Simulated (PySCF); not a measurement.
Gas-phase reaction: 2 SnCl3 → SnCl2 + SnCl4

Energies from PySCF, thermal terms from the rigid-rotor harmonic-oscillator model, ideal gas at 1 bar. † marks an energy on the PBE0/def2-TZVP geometry and frequencies. MP2 freezes the core. Open shells (unrestricted): SnCl3 (multiplicity 2); the rest are closed-shell singlets. B3LYP is the form with VWN-RPA correlation. Sn: scalar-relativistic def2 core potential, no spin-orbit coupling. SnCl3: computed as isolated molecules; such fragments, hydroxides, amides, oligomers or adducts are transient or little studied in the gas. MP2 isn't extrapolated to the basis-set limit; its ΔH°(298 K) is -164.7 kJ in def2-SVP and -190.5 kJ in def2-TZVPP. The harmonic model lacks anharmonicity and excited electronic states, which grow with temperature; levels with a mode under 35 cm⁻¹ are left out. Soft modes under 120 cm⁻¹ make the harmonic entropy rough for SnCl3, SnCl2, SnCl4.

ΔH° and ΔS° at 298 K: B3LYP/def2-TZVP† -151 kJ, -29 J/K; MP2/def2-SVP† -165 kJ, -29 J/K; MP2/def2-TZVPP† -191 kJ, -29 J/K; PBE0/def2-QZVP† -151 kJ, -29 J/K; PBE0/def2-SVP† -147 kJ, -29 J/K.

Task: With the heat capacities included, give log10 K (1 bar) at 500, 1000, 1400, 1600, 1800 K from B3LYP/def2-TZVP†, MP2/def2-SVP†, MP2/def2-TZVPP†, PBE0/def2-QZVP†, PBE0/def2-SVP†.

Result: 
```csv
T (K),B3LYP/def2-TZVP†,MP2/def2-SVP†,MP2/def2-TZVPP†,PBE0/def2-QZVP†,PBE0/def2-SVP†
500,14.2,15.7,18.4,14.2,13.9
1000,6.4,7.1,8.4,6.3,6.2
1400,4.1,4.6,5.6,4.1,4.0
1600,3.4,3.8,4.7,3.4,3.3
1800,2.8,3.2,4.0,2.8,2.7
```
